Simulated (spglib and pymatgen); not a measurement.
Space group P2₁/m (No. 11); a = 4.704 Å, b = 8.701 Å, c = 9.098 Å, α = γ = 90.00°, β = 96.45°

```
atom  site  symmetry       x       y       z
----  ----  --------  ------  ------  ------
Li      2a        -1  0.0000  0.0000  0.0000
Fe      4f         1  0.0335  0.5686  0.3338
P       2e         m  0.6681  0.2500  0.1767
P       2e         m  0.3984  0.2500  0.4653
P       2e         m  0.4588  0.7500  0.1424
O       4f         1  0.2838  0.6030  0.1571
O       4f         1  0.8365  0.1017  0.1837
O       2e         m  0.4356  0.2500  0.2901
O       2e         m  0.4499  0.2500  0.0267
O       2e         m  0.2483  0.2500  0.7655
O       2e         m  0.6966  0.2500  0.5514
O       4f         1  0.2284  0.1021  0.4873
```

Primitive lattice vectors (Å):
```
 4.7037   0.0000   0.0000
 0.0000   8.7013   0.0000
-1.0224   0.0000   9.0406
```

### Question
Give the reciprocal lattice vectors (with 2π) and the volume of the Brillouin zone.

### Answer
rows in 1/Å:
```
1.3358  0.0000  0.1511
0.0000  0.7221  0.0000
0.0000  0.0000  0.6950
```

Zone volume 0.6704 Å⁻³.

### Question
Reduce the Γ-centred 5×3×3 Monkhorst–Pack mesh by symmetry and time reversal: how many points are left?

### Answer
16 of 45.

Structure: Materials Project mp-27007, relaxed with DFT. (spglib and pymatgen; tolerance 0.01 Å.)
